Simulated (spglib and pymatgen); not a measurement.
An unreduced description of a crystal follows.

```yaml
crystal:
  lattice:
    - [11.05525, -4.15156, 12.11214]
    - [-15.86037, 8.29547, -8.21716]
    - [5.51735, -9.18621, 10.63660]
  atoms:
    - { symbol: S, position: [0.09898, 0.39251, 0.08671] }
    - { symbol: S, position: [0.28431, 0.58359, 0.43227] }
    - { symbol: S, position: [0.55599, 0.58359, 0.66059] }
    - { symbol: S, position: [0.48392, 0.75975, 0.75149] }
    - { symbol: S, position: [0.79700, 0.07908, 0.42086] }
    - { symbol: S, position: [0.79916, 0.57499, 0.92039] }
    - { symbol: S, position: [0.14870, 0.94223, 0.62057] }
    - { symbol: S, position: [0.35916, 0.39251, 0.32653] }
    - { symbol: S, position: [0.02394, 0.57499, 0.19561] }
    - { symbol: S, position: [0.28206, 0.08489, 0.95965] }
    - { symbol: S, position: [0.47358, 0.25566, 0.26352] }
    - { symbol: S, position: [0.86962, 0.42410, 0.86467] }
    - { symbol: S, position: [0.95187, 0.75115, 0.28651] }
    - { symbol: S, position: [0.03428, 0.07908, 0.68358] }
    - { symbol: S, position: [0.22580, 0.24985, 0.98745] }
    - { symbol: S, position: [0.71086, 0.25566, 0.52624] }
    - { symbol: S, position: [0.85616, 0.91064, 0.36451] }
    - { symbol: S, position: [0.70870, 0.75975, 0.02671] }
    - { symbol: S, position: [0.94702, 0.24985, 0.76623] }
    - { symbol: S, position: [0.56084, 0.08489, 0.18087] }
    - { symbol: S, position: [0.22355, 0.75115, 0.51483] }
    - { symbol: S, position: [0.65170, 0.42410, 0.58259] }
    - { symbol: S, position: [0.40888, 0.94223, 0.86039] }
    - { symbol: S, position: [0.63824, 0.91064, 0.08243] }
    - { symbol: Si, position: [0.82377, 0.36680, 0.26881] }
    - { symbol: Si, position: [0.75839, 0.80211, 0.60314] }
    - { symbol: Si, position: [0.05837, 0.11041, 0.27633] }
    - { symbol: Si, position: [0.74947, 0.53263, 0.34396] }
    - { symbol: Si, position: [0.68409, 0.96794, 0.67829] }
    - { symbol: Si, position: [0.98891, 0.53263, 0.60452] }
    - { symbol: Si, position: [0.92491, 0.96794, 0.93747] }
    - { symbol: Si, position: [0.58295, 0.36680, 0.00963] }
    - { symbol: Si, position: [0.51895, 0.80211, 0.34258] }
    - { symbol: Si, position: [0.83557, 0.11041, 0.99913] }
    - { symbol: Si, position: [0.67229, 0.22433, 0.94797] }
    - { symbol: Si, position: [0.44949, 0.22433, 0.67077] }
```

**Question.** Find the space group, the conventional cell and the occupied Wyckoff positions.

**Answer.** Monoclinic, point group 2/m, Pearson symbol mP36; the primitive cell holds 36 atoms. Sites, in one of the equivalent choices of origin:

Space group P2₁/c (No. 14); a = 7.4453 Å, b = 7.6284 Å, c = 15.0985 Å, α = 90.00°, β = 101.88°, γ = 90.00°

```json
[
 {"atom": "Si", "site": "4e", "symmetry": "1", "x": "0.3653", "y": "0.8697", "z": "0.0007"},
 {"atom": "Si", "site": "4e", "symmetry": "1", "x": "0.1994", "y": "0.6296", "z": "0.1657"},
 {"atom": "Si", "site": "4e", "symmetry": "1", "x": "0.0570", "y": "0.8614", "z": "0.3358"},
 {"atom": "S", "site": "4e", "symmetry": "1", "x": "0.4162", "y": "0.1142", "z": "0.0729"},
 {"atom": "S", "site": "4e", "symmetry": "1", "x": "0.9117", "y": "0.1314", "z": "0.0787"},
 {"atom": "S", "site": "4e", "symmetry": "1", "x": "0.4076", "y": "0.6376", "z": "0.0844"},
 {"atom": "S", "site": "4e", "symmetry": "1", "x": "0.7433", "y": "0.3590", "z": "0.2499"},
 {"atom": "S", "site": "4e", "symmetry": "1", "x": "0.0825", "y": "0.1106", "z": "0.4033"},
 {"atom": "S", "site": "4e", "symmetry": "1", "x": "0.2251", "y": "0.3801", "z": "0.2331"}
]
```

Coordinates from mp-1194773 of the Materials Project (computed, not measured). Worked out with spglib and pymatgen to 0.01 Å.
